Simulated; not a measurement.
The O3–H4 bond of BH3OSe (SMILES OB[SeH]) is stretched (multiplicity 1, the rest rigid).
Geometry at rest (charge 0, multiplicity 1):
```xyz
6

B     -0.638     0.644    -0.863
H     -1.326     0.175    -1.711
O     -0.517     1.988    -0.803
H      0.049     2.326    -0.101
Se     0.225    -0.646     0.335
H      0.937     0.335     1.176
```

Frozen-core correlation. Filled d and f shells under p-block atoms count as core.

Codes used: unnamed code (Gaussian basis) for Hartree–Fock, density functionals and correlated methods. Each number belongs to the level named beside it.

Energies above the point at 0.963 Å (the B3LYP-D3(BJ) bond length), FIC-MRCISD+Q on CASSCF(4,3)/cc-pVTZ (kcal/mol): 6.41 at 0.867 Å; 4.93 at 1.059 Å; 112.11 at 3.082 Å.

Question: Take the last value as the depth D of a Morse curve D(1 − e^(−a(R − R₀)))², fit a and R₀ to the two near points, and test it at 1.300 and 1.685 Å.

Answer: 
With D = 112.1, both near points (counted from the curve's value at 0.963 Å) are met by a = 2.34 Å⁻¹ and R₀ = 0.958 Å, so k = 2Da² = 1226 kcal/(mol Å²). The curve then gives 33.9 and 74.8 kcal/mol; the level itself gives 35.1 and 81.0, so Morse is off by -1.2 and -6.2.

Doubts at one or more of the structures used: active orbitals that take no part (FIC-MRCISD+Q on CASSCF(4,3)/cc-pVTZ).

The program is a first-principles code.
